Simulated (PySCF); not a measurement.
Gas-phase reaction: 3 SO₃ + 3 CO₂ = 3 COS + 4 O₃

Computed with PySCF and rigid-rotor harmonic-oscillator thermochemistry at 1 bar. Table values come from the NASA 1993 polynomials. After a fit of one offset per element over all species, the range-separated, M06-2X, PBE0/def2-QZVP and CCSD(T)/def2-TZVPP enthalpies, where run, lie to one side of the table for O₃ (+19 kJ/mol): a fault of the table's entry, another state or a shared error of the levels is possible; this was not checked at source. † marks an energy on the PBE0/def2-TZVP geometry and frequencies; other levels use their own. 6-31G* has spherical d functions here. All species are closed-shell singlets. B3LYP is the form with VWN-RPA correlation. Strong static correlation: O₃.

```csv
level,"ΔH°(298 K), kJ"
table,2519.8
B3LYP/6-31G*,…
B3LYP/def2-TZVP†,2470.9
BLYP/def2-TZVP†,…
HF/6-31G*,2658.8
PBE/def2-TZVP†,2290.4
LDA/def2-TZVP†,2424.7
ωB97M-V/def2-TZVP†,…
ωB97X-V/def2-TZVP†,…
```

Question: Complete the blanks.

Answer: 
- B3LYP/6-31G*, ΔH°(298 K), kJ: 2052.2
- BLYP/def2-TZVP†, ΔH°(298 K), kJ: 2248.4
- ωB97M-V/def2-TZVP†, ΔH°(298 K), kJ: 2599.4
- ωB97X-V/def2-TZVP†, ΔH°(298 K), kJ: 2578.3
